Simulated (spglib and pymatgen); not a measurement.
The cell below is in an arbitrary setting: basis, origin, orientation and order of atoms are not standard.

```cif
data_B6Co12Dy
_chemical_formula_sum 'B6 Co12 Dy1'
_space_group_name_H-M_alt 'P 1'
_space_group_IT_number 1
_cell_length_a 9.37908
_cell_length_b 5.95157
_cell_length_c 7.32923
_cell_angle_alpha 51.994
_cell_angle_beta 50.220
_cell_angle_gamma 90.000
loop_
_space_group_symop_operation_xyz
  'x, y, z'
loop_
_atom_site_label
_atom_site_type_symbol
_atom_site_fract_x
_atom_site_fract_y
_atom_site_fract_z
_atom_site_occupancy
B1 B 0.69495 0.65090 0.57303 1
B2 B 0.60337 0.00332 0.75619 1
B3 B 0.13895 0.53890 0.12903 1
B4 B 0.13895 0.65090 0.57303 1
B5 B 0.04737 0.00332 0.75619 1
B6 B 0.60337 0.11532 0.20019 1
Co1 Co 0.91492 0.14094 0.30702 1
Co2 Co 0.50371 0.82711 0.66461 1
Co3 Co 0.87116 0.09221 0.03206 1
Co4 Co 0.91492 0.60079 0.57710 1
Co5 Co 0.87116 0.56201 0.29716 1
Co6 Co 0.23861 0.82711 0.66461 1
Co7 Co 0.82741 0.05343 0.75212 1
Co8 Co 0.50371 0.09221 0.03206 1
Co9 Co 0.55733 0.51328 0.02219 1
Co10 Co 0.18499 0.14094 0.30702 1
Co11 Co 0.23861 0.56201 0.29716 1
Co12 Co 0.82741 0.51328 0.02219 1
Dy1 Dy 0.37116 0.32711 0.66461 1
```

Task: What is the symmetry of this crystal? Give space group, standard cell and sites.

Result: Trigonal, point group -3m, Pearson symbol hR19; the primitive cell holds 19 atoms. Sites, in one of the equivalent choices of origin:

Space group R-3m, hexagonal axes (No. 166); a = 9.3791 Å, b = 9.3791 Å, c = 7.4087 Å, α = 90.00°, β = 90.00°, γ = 120.00°

| atom | site | symmetry | x | y | z |
|---|---|---|---|---|---|
| Dy | 3a | -3m | 0.0000 | 0.0000 | 0.0000 |
| Co | 18g | .2 | 0.3675 | 0.3675 | 0.5000 |
| Co | 18h | .m | 0.0900 | 0.1801 | 0.3662 |
| B | 18h | .m | 0.1853 | 0.3707 | 0.0469 |

Structure: Materials Project mp-1106057, relaxed with DFT. Analysis: spglib and pymatgen, 0.01 Å.
